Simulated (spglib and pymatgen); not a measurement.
This cell was written in a non-standard basis with a shifted origin.

```xyz
10
Lattice="4.0991 4.0991 -18.1287 -4.0991 4.0991 6.0429 4.0991 -4.0991 6.0429" Properties=species:S:1:pos:R:3 pbc="T T T"
Br     1.5186     2.7639    -4.8146
Br     0.0059     0.1775    10.2927
Br     1.5186     2.7639     1.2284
Br     0.0059     5.3502    -7.8360
Br    -1.0678     1.2512     4.2498
Br    -1.0678     4.2766    -1.7931
Cs    -2.5805     2.7639     7.2713
Cs     1.5186    -1.3352     7.2713
Pb     1.5186     2.7639    -1.7931
Pb     1.5186     2.7639    -7.8360
```

**Question.** Determine the space group and list the independent atoms.

**Answer.** Tetragonal, point group 4/mmm, Pearson symbol tI20; the primitive cell holds 10 atoms. Sites, in one of the equivalent choices of origin:

Space group I4/mcm (No. 140); a = b = 8.1981 Å, c = 12.0858 Å, α = β = γ = 90.00°

| atom | site | symmetry | x | y | z |
|---|---|---|---|---|---|
| Cs | 4b | -42m | 0.0000 | 0.5000 | 0.2500 |
| Pb | 4c | 4/m.. | 0.0000 | 0.0000 | 0.0000 |
| Br | 4a | 422 | 0.0000 | 0.0000 | 0.2500 |
| Br | 8h | m.2m | 0.3155 | 0.1845 | 0.0000 |

The structure is the DFT-relaxed one (GGA, GGA+U or r2SCAN) of Materials Project entry mp-1014168. Analysis: spglib and pymatgen, 0.01 Å.
